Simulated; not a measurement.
Output of an unnamed-code run (abridged):

```
WARN dft: RAYON_NUM_THREADS=1 ignored (pool sized by the plan → 1); use --threads N
Pseudopotentials: kind: paw
Pseudopotential: Pb, paw, valence charge 14
Pseudopotential: S, paw, valence charge 6
Crystal: 2 atoms, lattice volume = 52.601 Å³
Basis set: ecut = 420 eV, 965 PW (Γ), exchange–correlation on 60×60×60 points (8 copies of the dense FFT grid, shifted against one another)
Bands: 14, of which v1, the nominal top of the filled ones, is band 10 counted from 1 (9 counted from 0)
Symmetry: 48 space group operations
Space group: Fm-3m (ITA 225), of the structure as read, at distance tolerance 3.7e-5 Å
k-points: 29 of 512
Initial density: superposition of atomic densities (chi_scale 0.1, normalization cell, long waves kept (reshape's long-wave potential 0.00 eV rms))
Initial wavefunctions: pseudopotential atomic-orbital guess
Eigensolver: davidson
Functional: x = pbe(κ = 0.804, μ = 0.2195149727645171), c = pbe(β = 0.06672455060314922)
SCF iter   1: F=—  HF=-12812.274075 eV  |F-HF|=—  |Δ(HF+E_count)|=         —  Δρ=3.11e-2  dr2=1.13e0  ethr=3.10e-3  ⟨swp⟩=7.2  Hψ=2686  notcnv=0
all-band conjugate gradients solve this SCF's bands
preconditioner: auto → none
SCF iter   2: F=—  HF=-12812.024027 eV  |F-HF|=—  |Δ(HF+E_count)|=   2.50e-1  Δρ=1.36e-2  dr2=1.91e-1  ethr=3.10e-3  ⟨swp⟩=2.3  Hψ=780  notcnv=0
SCF iter   3: F=—  HF=-12811.981981 eV  |F-HF|=—  |Δ(HF+E_count)|=   4.20e-2  Δρ=1.98e-3  dr2=1.68e-3  ethr=9.56e-4  ⟨swp⟩=2.8  Hψ=659  notcnv=0
SCF iter   4: F=—  HF=-12811.982284 eV  |F-HF|=—  |Δ(HF+E_count)|=   3.03e-4  Δρ=5.45e-4  dr2=8.58e-5  ethr=8.39e-6  ⟨swp⟩=2.1  Hψ=1038  notcnv=0
SCF iter   5: F=—  HF=-12811.982296 eV  |F-HF|=—  |Δ(HF+E_count)|=   1.21e-5  Δρ=1.21e-4  dr2=2.48e-6  ethr=4.29e-7  ⟨swp⟩=2.1  Hψ=675  notcnv=0
SCF iter   6: F=-12811.982302 eV  HF=-12811.982302 eV  |F-HF|=1.84e-8  |Δ(HF+E_count)|=   5.18e-6  Δρ=7.21e-6  dr2=3.82e-8  ethr=5.00e-10  ⟨swp⟩=8.0  Hψ=2293  notcnv=0
SCF 1 converged in 6 iterations: F = -12811.982302 eV  dr2 = 3.82e-8
SCF converged after 6 iterations
Free energy (F): -12811.982302 eV
Harris-Foulkes:  -12811.982302 eV  (|F-HF|=1.84e-8)
Internal energy: -12811.982302 eV  (E = F + TS)
E sigma→0 (E₀):  -12811.982302 eV
Fermi energy:    8.625424 eV
--- Per-component energies (eV) ---
  E_band       = -54.889407
  E_kinetic    = 396.930219
  E_local      = -1194.208332  (includes V_loc(G=0)·N_el)
  E_nonlocal   = 339.473487
  E_hartree    = 449.438832
  E_xc         = -295.653525
  E_vxc        = -221.586584  (∫ρ·V_xc dr)
  E_paw        = -10998.734146  (= ΣΔE_a)
  E_vpaw       = -274.379903  (= ΣTr[D̂ρ^β])
  E_aug_tail   = -0.000009  (compensation charges beyond the density's cutoff)
  E_ewald      = -1509.228828
  E_smearing   = -0.000000  (= −TS)
  E_closure    = -0.000000  (closes the sum)
  Σ components = -12811.982302   (vs F -12811.982302, Δ=0.00e0)
--- Forces (eV/Å), atoms counted from 1 ---
  atom   1  Pb    -0.00000000     0.00000000    -0.00000000
  atom   2  S      0.00000000    -0.00000000    -0.00000000
  max |Σ_I F_I| component: 3.88e-30 eV/Å
--- Stress (GPa, compression-positive) ---
        1.732044      -0.000000      -0.000000
       -0.000000       1.732044       0.000000
        0.000000      -0.000000       1.732044
  P = ⅓ Tr σ = 1.7320 GPa (17.320 kbar)
  The stress holds the Pulay correction. Without it, at fixed plane waves, as pw.x and ABINIT print it: P = 1.7080 GPa
--- Band table (eV; the first three rows and the last of 29) ---
  k-point 0: bands = ["-8.3738", "-8.3738", "-8.3738", "-8.3579", "-8.3579", "-5.0882", "2.3861", "6.3042", "6.3042", "6.3042", "13.6305", "13.6305", "13.6305", "15.1610"]
  k-point 1: bands = ["-8.3731", "-8.3710", "-8.3710", "-8.3586", "-8.3586", "-4.9567", "1.9459", "6.3453", "6.3453", "6.6328", "12.4170", "12.8573", "12.8573", "15.1218"]
  k-point 2: bands = ["-8.3768", "-8.3768", "-8.3717", "-8.3476", "-8.3476", "-4.5920", "0.9963", "6.4618", "6.4618", "7.2795", "10.7967", "11.6593", "11.6593", "15.3029"]
  k-point 28: bands = ["-8.4636", "-8.3578", "-8.3578", "-8.3564", "-8.3147", "-3.4089", "0.5208", "4.0734", "4.0734", "7.4260", "10.6335", "13.0979", "13.0979", "16.5757"]
```

The structure:

```
CELL_PARAMETERS angstrom
      0.00000     2.97386     2.97386
      2.97386     0.00000     2.97386
      2.97386     2.97386     0.00000
ATOMIC_POSITIONS crystal
  Pb 0.00000 0.00000 0.00000
  S  0.50000 0.50000 0.50000
```

**Question.** What input produced this log?

**Answer.** Other spellings and defaults could give the same log, and not every line can be read from it. The input that was run (DFT, PBE, plane waves, PAW files):

Input for the unnamed code:
```yaml
# PbS
crystal:
  lattice:
    - [0.00000000, 2.97386100, 2.97386100]
    - [2.97386100, 0.00000000, 2.97386100]
    - [2.97386100, 2.97386100, 0.00000000]
  atoms:
    - { symbol: Pb, position: [0.00000000, 0.00000000, 0.00000000] }
    - { symbol: S, position: [0.50000000, 0.50000000, 0.50000000] }
basis:
  ecutwfc: 420.0 eV
kpoints:
  mp_grid:
    grid: [8, 8, 8]
hamiltonian:
  xc: pbe
  pseudopotentials:
    paw: { folder: ./paw }
    kind: paw
scf:
  occupations:
    method: gaussian
    width: 0.02 eV
output:
  forces: true
  eigenvalues: true
  stress: true
```

The starting cell has typed, rounded lattice constants, without a prior relaxation at this level. Its lattice was rescaled by a random factor within 2.5 % of one. Spin-orbit coupling is off. The unnamed code's pressure includes its estimate of the finite-basis (Pulay) stress.

The unnamed code is a program for electronic structure.
